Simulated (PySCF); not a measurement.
Gas-phase reaction: BHCl₂ + 2 BHF₂ = BH₂Cl + 2 BF₂ + HCl

Energies from PySCF, thermal terms from the rigid-rotor harmonic-oscillator model, ideal gas at 1 bar. † marks an energy on the PBE0/def2-TZVP geometry and frequencies. MP2 freezes the core. Open shells (unrestricted): BF₂ (multiplicity 2); the rest are closed-shell singlets. BH₂Cl: computed as isolated molecules; such fragments, hydroxides, amides, oligomers or adducts are transient or little studied in the gas. MP2 isn't extrapolated to the basis-set limit.

LDA/def2-TZVP† gives ΔH°(298 K) = 585 kJ.

Task: What do BLYP/def2-TZVP†, M06-2X/def2-TZVP†, MP2/def2-SVP† give?

Result: BLYP/def2-TZVP†: 519 kJ; M06-2X/def2-TZVP†: 540 kJ; MP2/def2-SVP†: 566 kJ. For scale, ΔH°(298 K) is 585 kJ at this level, 566 kJ at ωB97M-V/def2-TZVP†, and runs from 453 to 624 kJ over the 20 levels computed.
